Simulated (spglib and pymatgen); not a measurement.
Space group P2₁/m (No. 11); a = 5.4502 Å, b = 12.2536 Å, c = 6.9467 Å, α = 90.00°, β = 106.38°, γ = 90.00°

```
atom  site  symmetry       x       y       z
----  ----  --------  ------  ------  ------
Ba      2e         m  0.2384  0.2500  0.9820
Gd      4f         1  0.8392  0.0976  0.3129
Si      2e         m  0.4143  0.2500  0.5101
Si      4f         1  0.3047  0.5640  0.2152
O       2e         m  0.6205  0.2500  0.3828
O       2e         m  0.1232  0.2500  0.3659
O       4f         1  0.4507  0.1428  0.6582
O       4f         1  0.4250  0.0531  0.1892
O       4f         1  0.1706  0.6261  0.0075
O       4f         1  0.1012  0.5546  0.3489
```

**Question.** Expand the sites to the full conventional cell.

**Answer.** 32 atoms, in fractional coordinates:

```json
[
 {"atom": "Ba", "x": "0.2384", "y": "0.2500", "z": "0.9820"},
 {"atom": "Ba", "x": "0.7616", "y": "0.7500", "z": "0.0180"},
 {"atom": "Gd", "x": "0.1608", "y": "0.5976", "z": "0.6871"},
 {"atom": "Gd", "x": "0.1608", "y": "0.9024", "z": "0.6871"},
 {"atom": "Gd", "x": "0.8392", "y": "0.0976", "z": "0.3129"},
 {"atom": "Gd", "x": "0.8392", "y": "0.4024", "z": "0.3129"},
 {"atom": "Si", "x": "0.4143", "y": "0.2500", "z": "0.5101"},
 {"atom": "Si", "x": "0.5857", "y": "0.7500", "z": "0.4899"},
 {"atom": "Si", "x": "0.3047", "y": "0.5640", "z": "0.2152"},
 {"atom": "Si", "x": "0.3047", "y": "0.9360", "z": "0.2152"},
 {"atom": "Si", "x": "0.6953", "y": "0.0640", "z": "0.7848"},
 {"atom": "Si", "x": "0.6953", "y": "0.4360", "z": "0.7848"},
 {"atom": "O", "x": "0.3795", "y": "0.7500", "z": "0.6172"},
 {"atom": "O", "x": "0.6205", "y": "0.2500", "z": "0.3828"},
 {"atom": "O", "x": "0.1232", "y": "0.2500", "z": "0.3659"},
 {"atom": "O", "x": "0.8768", "y": "0.7500", "z": "0.6341"},
 {"atom": "O", "x": "0.4507", "y": "0.1428", "z": "0.6582"},
 {"atom": "O", "x": "0.4507", "y": "0.3572", "z": "0.6582"},
 {"atom": "O", "x": "0.5493", "y": "0.6428", "z": "0.3418"},
 {"atom": "O", "x": "0.5493", "y": "0.8572", "z": "0.3418"},
 {"atom": "O", "x": "0.4250", "y": "0.0531", "z": "0.1892"},
 {"atom": "O", "x": "0.4250", "y": "0.4469", "z": "0.1892"},
 {"atom": "O", "x": "0.5750", "y": "0.5531", "z": "0.8108"},
 {"atom": "O", "x": "0.5750", "y": "0.9469", "z": "0.8108"},
 {"atom": "O", "x": "0.1706", "y": "0.6261", "z": "0.0075"},
 {"atom": "O", "x": "0.1706", "y": "0.8739", "z": "0.0075"},
 {"atom": "O", "x": "0.8294", "y": "0.1261", "z": "0.9925"},
 {"atom": "O", "x": "0.8294", "y": "0.3739", "z": "0.9925"},
 {"atom": "O", "x": "0.1012", "y": "0.5546", "z": "0.3489"},
 {"atom": "O", "x": "0.1012", "y": "0.9454", "z": "0.3489"},
 {"atom": "O", "x": "0.8988", "y": "0.0546", "z": "0.6511"},
 {"atom": "O", "x": "0.8988", "y": "0.4454", "z": "0.6511"}
]
```

Structure: Materials Project mp-1197749, relaxed with DFT. (spglib and pymatgen; tolerance 0.01 Å.)
